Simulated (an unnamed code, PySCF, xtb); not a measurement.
Potential energy curve for PH, triplet.

Levels: GFN1-xTB (xtb); UHF/6-31G* = unrestricted Hartree-Fock/6-31G*, spherical d run with PySCF; UKS-B3LYP/3-21G = unrestricted B3LYP/3-21G (PySCF); MRCISD+Q = FIC MRCISD+Q on CASSCF(6,5)/cc-pVTZ, frozen core in the unnamed code.

Energies relative to the lowest point of each curve near equilibrium, in kJ/mol; the last columns give the difference from MRCISD+Q:

| R / Å | GFN1-xTB | UHF/6-31G* | UKS-B3LYP/3-21G | MRCISD+Q | GFN1-xTB − MRCISD+Q | UHF/6-31G* − MRCISD+Q | UKS-B3LYP/3-21G − MRCISD+Q |
|---|---|---|---|---|---|---|---|
| 1.06 | 248.4 | 259.0 | 284.0 | 257.2 | -8.9 | 1.8 | 26.8 |
| 1.13 | 132.5 | 145.0 | 167.8 | 148.1 | -15.6 | -3.1 | 19.7 |
| 1.22 | 49.9 | 56.4 | 74.6 | 62.2 | -12.3 | -5.8 | 12.4 |
| 1.27 | 24.8 | 27.9 | 42.7 | 33.7 | -8.9 | -5.8 | 9.0 |
| 1.33 | 7.6 | 7.9 | 18.0 | 12.6 | -5.0 | -4.7 | 5.4 |
| 1.39 | 0.6 | 0.1 | 4.8 | 2.2 | -1.7 | -2.1 | 2.5 |
| 1.43 | 0.0 | 0.0 | 0.7 | 0.0 | 0.0 | 0.0 | 0.7 |
| 1.48 | 2.9 | 4.5 | 0.0 | 2.3 | 0.6 | 2.2 | -2.3 |
| 1.51 | 6.2 | 9.1 | 1.4 | 5.5 | 0.7 | 3.6 | -4.1 |
| 1.54 | 10.4 | 15.0 | 4.0 | 9.9 | 0.6 | 5.1 | -5.9 |
| 1.64 | 30.7 | 40.9 | 18.8 | 30.5 | 0.2 | 10.5 | -11.7 |
| 1.74 | 58.2 | 72.7 | 40.2 | 56.9 | 1.3 | 15.8 | -16.8 |

GFN1-xTB is furthest from MRCISD+Q at 1.13 (-15.6 kJ/mol, below); its mean absolute difference over the points is 4.6 kJ/mol.

UHF/6-31G* is furthest from MRCISD+Q at 1.74 (15.8 kJ/mol, above); its mean absolute difference over the points is 5.0 kJ/mol.

UKS-B3LYP/3-21G is furthest from MRCISD+Q at 1.06 (26.8 kJ/mol, above); its mean absolute difference over the points is 9.8 kJ/mol.

The scan ran from 1.06 to 5.61 Å; beyond the distances shown one of the unrestricted levels run for this scan, shown here or not, changes its spin distribution in one step.
